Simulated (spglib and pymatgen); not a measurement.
Simulated powder pattern, Co Kα, λ = 1.79026 Å (kinematic, ideal powder, no thermal factors, no anomalous dispersion; the 14 strongest lines at most, above 1 %, up to 2θ = 90°):

```json
[
 {"2θ (°)": "18.69", "I/Imax (%)": "11"},
 {"2θ (°)": "21.46", "I/Imax (%)": "16"},
 {"2θ (°)": "25.23", "I/Imax (%)": "18"},
 {"2θ (°)": "28.18", "I/Imax (%)": "15"},
 {"2θ (°)": "30.13", "I/Imax (%)": "100"},
 {"2θ (°)": "32.99", "I/Imax (%)": "12"},
 {"2θ (°)": "35.34", "I/Imax (%)": "17"},
 {"2θ (°)": "36.62", "I/Imax (%)": "57"},
 {"2θ (°)": "42.84", "I/Imax (%)": "17"},
 {"2θ (°)": "48.12", "I/Imax (%)": "15"},
 {"2θ (°)": "48.94", "I/Imax (%)": "27"},
 {"2θ (°)": "61.95", "I/Imax (%)": "18"},
 {"2θ (°)": "62.64", "I/Imax (%)": "14"},
 {"2θ (°)": "71.93", "I/Imax (%)": "11"}
]
```

Problem. Pick the candidate that matches the pattern.
A. Cs4Tl2O, R-3m, hexagonal axes (No. 166), a = b = 12.4261 Å, c = 20.8954 Å, α = β = 90.00°, γ = 120.00°
B. TlCrO3, Pnma (No. 62), a = 5.5218 Å, b = 7.8191 Å, c = 5.4168 Å, α = β = γ = 90.00°
C. Tl(IO3)3, R-3, hexagonal axes (No. 148), a = b = 9.8712 Å, c = 14.4224 Å, α = β = 90.00°, γ = 120.00°
D. TlSbO3, P-31c (No. 163), a = b = 5.3307 Å, c = 14.7264 Å, α = β = 90.00°, γ = 120.00°

Solution. C, Tl(IO3)3, R-3, hexagonal axes (No. 148), a = b = 9.8712 Å, c = 14.4224 Å, α = β = 90.00°, γ = 120.00°

Other candidates: TlSbO3, DFT-relaxed, Materials Project mp-557787; TlCrO3, DFT-relaxed, Materials Project mp-1105306; Cs4Tl2O, DFT-relaxed, Materials Project mp-1192166.

Coordinates from mp-972032 of the Materials Project (computed, not measured). (spglib and pymatgen; tolerance 0.01 Å.)
